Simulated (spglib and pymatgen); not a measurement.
Simulated powder pattern, Cu Kα, λ = 1.54184 Å (kinematic, ideal powder, no thermal factors, no anomalous dispersion; the 14 strongest lines at most, above 1 %, up to 2θ = 90°):

```json
[
 {"2θ (°)": "24.12", "I/Imax (%)": "8.0"},
 {"2θ (°)": "24.50", "I/Imax (%)": "14"},
 {"2θ (°)": "32.86", "I/Imax (%)": "23"},
 {"2θ (°)": "34.09", "I/Imax (%)": "100"},
 {"2θ (°)": "34.75", "I/Imax (%)": "26"},
 {"2θ (°)": "48.57", "I/Imax (%)": "19"},
 {"2θ (°)": "49.40", "I/Imax (%)": "9.1"},
 {"2θ (°)": "52.22", "I/Imax (%)": "6.9"},
 {"2θ (°)": "53.84", "I/Imax (%)": "8.6"},
 {"2θ (°)": "55.52", "I/Imax (%)": "9.2"},
 {"2θ (°)": "59.46", "I/Imax (%)": "11"},
 {"2θ (°)": "60.61", "I/Imax (%)": "7.4"},
 {"2θ (°)": "61.81", "I/Imax (%)": "8.7"},
 {"2θ (°)": "61.87", "I/Imax (%)": "23"}
]
```

Q: Which structure gives this pattern?
A. Pt3Rh, Pm-3m (No. 221), a = b = c = 3.9099 Å, α = β = γ = 90.00°
B. Rh2O3, Pbca (No. 61), a = 5.1638 Å, b = 5.4519 Å, c = 14.7582 Å, α = β = γ = 90.00°
C. RuRh4, R-3m, hexagonal axes (No. 166), a = b = 2.7225 Å, c = 33.1426 Å, α = β = 90.00°, γ = 120.00°
D. Be3Rh, I4/mmm (No. 139), a = b = 3.2327 Å, c = 7.2747 Å, α = β = γ = 90.00°

A: B, Rh2O3, Pbca (No. 61), a = 5.1638 Å, b = 5.4519 Å, c = 14.7582 Å, α = β = γ = 90.00°

Other candidates: RuRh4, DFT-relaxed, Materials Project mp-1219522; Be3Rh, DFT-relaxed, Materials Project mp-1183411; Pt3Rh, DFT-relaxed, Materials Project mp-974395.

Structure: Materials Project mp-613620, relaxed with DFT. Analysis: spglib and pymatgen, 0.01 Å.
